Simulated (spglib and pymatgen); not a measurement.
**Gd3CuSnS7 structure problem**

An unreduced description of a crystal follows.

```
Gd3CuSnS7
1.0
   -7.12804     9.25920    -0.34140
  -11.01537     0.85228    -3.82016
   -4.82116     0.61907     3.89130
Cu Gd S Sn
2 6 14 2
Direct
  0.10767   0.32568   0.47154
  0.10767   0.32568   0.97154
  0.32493   0.46705   0.21309
  0.89041   0.18431   0.43035
  0.74904   0.54294   0.71309
  0.96630   0.68431   0.85446
  0.46630   0.10842   0.93035
  0.24904   0.96705   0.78898
  0.44100   0.65902   0.08688
  0.67616   0.84172   0.73318
  0.62371   0.24115   0.38620
  0.00067   0.58421   0.34933
  0.21467   0.06715   0.15239
  0.59163   0.41021   0.74922
  0.95614   0.21868   0.75939
  0.02314   0.89417   0.33375
  0.25920   0.43268   0.74233
  0.84914   0.47721   0.10786
  0.53918   0.80964   0.40224
  0.36620   0.17415   0.39386
  0.77433   0.99235   0.92021
  0.19220   0.75719   0.80167
  0.77433   0.99235   0.30480
  0.44100   0.65902   0.47147
```

Q: Reduce this cell to its standard setting and name the space group.

A: Hexagonal, point group 6, Pearson symbol hP24; the primitive cell holds 24 atoms. Sites, in one of the equivalent choices of origin:

Space group P6₃ (No. 173); a = b = 9.894 Å, c = 6.226 Å, α = β = 90.00°, γ = 120.00°

```tsv
atom	site	symmetry	x	y	z
Gd	6c	1	0.3586	0.1414	0.2676
Cu	2a	3..	0.0000	0.0000	0.1674
Sn	2b	3..	0.3333	0.6667	0.3340
S	6c	1	0.5685	0.0845	0.0136
S	2b	3..	0.6667	0.3333	0.4494
S	6c	1	0.1515	0.2585	0.1967
```

The structure is the DFT-relaxed one (GGA, GGA+U or r2SCAN) of Materials Project entry mp-556782. Worked out with spglib and pymatgen to 0.01 Å.
